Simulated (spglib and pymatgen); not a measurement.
## TlSbTe₂: one structure

```cif
data_Sb3Te6Tl3
_chemical_formula_sum 'Tl3 Sb3 Te6'
_space_group_name_H-M_alt 'R-3m :H'
_space_group_IT_number 166
_space_group_name_Hall '-R 3 2"'
_cell_length_a 4.46522
_cell_length_b 4.46522
_cell_length_c 23.72830
_cell_angle_alpha 90.000
_cell_angle_beta 90.000
_cell_angle_gamma 120.000
loop_
_atom_site_label
_atom_site_type_symbol
_atom_site_symmetry_multiplicity
_atom_site_Wyckoff_symbol
_atom_site_fract_x
_atom_site_fract_y
_atom_site_fract_z
_atom_site_occupancy
Tl1 Tl 3 a 0.00000 0.00000 0.00000 1
Sb1 Sb 3 b 0.00000 0.00000 0.50000 1
Te1 Te 6 c 0.00000 0.00000 0.23919 1
```

Q: Which lines does a powder of this crystal give with Cu Kα radiation (λ = 1.54184 Å)?

A: Simulated powder pattern, Cu Kα, λ = 1.54184 Å (kinematic, ideal powder, no thermal factors, no anomalous dispersion; the 30 strongest lines at most, above 1 %, up to 2θ = 90°):

| 2θ (°) | d (Å) | I/Imax (%) | hkl |
|---|---|---|---|
| 22.48 | 3.955 | 1.5 | (0006) |
| 23.31 | 3.817 | 4.4 | (1 0 -1 1) |
| 24.21 | 3.677 | 2.6 | (0 1 -1 2) |
| 27.53 | 3.239 | 100 | (1 0 -1 4) |
| 29.80 | 2.998 | 6.9 | (0 1 -1 5) |
| 34.00 | 2.636 | 3.0 | (0009) |
| 38.24 | 2.353 | 38 | (0 1 -1 8) |
| 40.40 | 2.233 | 37 | (1 1 -2 0) |
| 44.81 | 2.022 | 1.5 | (1 0 -1 10) |
| 45.89 | 1.977 | 6.4 | (0 0 0 12) |
| 46.72 | 1.944 | 1.5 | (1 1 -2 6) |
| 49.59 | 1.838 | 20 | (0 2 -2 4) |
| 51.00 | 1.791 | 1.6 | (2 0 -2 5) |
| 53.81 | 1.704 | 5.1 | (1 1 -2 9) |
| 55.69 | 1.651 | 3.4 | (1 0 -1 13) |
| 56.84 | 1.620 | 12 | (2 0 -2 8) |
| 62.77 | 1.480 | 15 | (1 1 -2 12) |
| 65.81 | 1.419 | 17 | (2 1 -3 4) |
| 67.00 | 1.397 | 1.5 | (1 2 -3 5) |
| 67.66 | 1.385 | 4.8 | (1 0 -1 16) |
| 71.02 | 1.327 | 1.7 | (0 2 -2 13) |
| 71.92 | 1.313 | 2.0 | (0 1 -1 17) |
| 72.03 | 1.311 | 12 | (1 2 -3 8) |
| 73.46 | 1.289 | 6.4 | (3 0 -3 0) |
| 81.86 | 1.177 | 2.9 | (0 2 -2 16) |
| 83.48 | 1.158 | 1.5 | (3 0 -3 9)+(0 3 -3 9) |
| 85.02 | 1.141 | 2.1 | (2 1 -3 13) |
| 85.55 | 1.135 | 1.6 | (1 1 -2 18) |
| 85.64 | 1.134 | 1.9 | (0 1 -1 20) |
| 87.36 | 1.116 | 4.2 | (2 2 -4 0) |

Coordinates from mp-4573 of the Materials Project (computed, not measured). By spglib and pymatgen, symprec 0.01 Å.
